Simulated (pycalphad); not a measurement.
Phase fractions of Al-1.97Zn-8.73Sn (at.%)

CALPHAD calculation (pycalphad, COST 507 light-alloy database (1999)), 1 atm. These are 1990s assessments: newer ones move some temperatures and phases. Phase fractions are per mole of atoms.

| T (°C) | liquid | fcc | bct (Sn) | hcp (Zn) |
|---|---|---|---|---|
| 627 | 1.000 | - | - | - |
| 587 | 0.425 | 0.575 | - | - |
| 547 | 0.169 | 0.831 | - | - |
| 507 | 0.133 | 0.867 | - | - |
| 467 | 0.117 | 0.883 | - | - |
| 427 | 0.108 | 0.892 | - | - |
| 387 | 0.103 | 0.897 | - | - |
| 347 | 0.099 | 0.901 | - | - |
| 307 | 0.096 | 0.904 | - | - |
| 267 | 0.095 | 0.905 | - | - |
| 227 | 0.093 | 0.907 | - | - |
| 187 | - | 0.912 | 0.088 | - |
| 147 | - | 0.912 | 0.088 | - |
| 107 | - | 0.911 | 0.088 | 0.001 |
